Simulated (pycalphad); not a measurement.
Computed with pycalphad from the COST 507 light-alloy database (1999), at 1 atm. The data set is of 1999 and partly superseded. Diffusion is slow at the low end, where real alloys seldom reach equilibrium.

# Al-3.803Ti (wt.%): equilibrium cooling sequence

| T (°C) | phases above | phases below |
|---|---|---|
| 1043.4 | liquid | AL3M_D022 + liquid |
| 664.9 | AL3M_D022 + liquid | AL3M_D022 + fcc |

Changes were sought between steps of 50 K, so a narrower field can be missed.

Database names, with the compositions (at.%) that they take in these runs: AL3M_D022: Al 75 Ti 25.
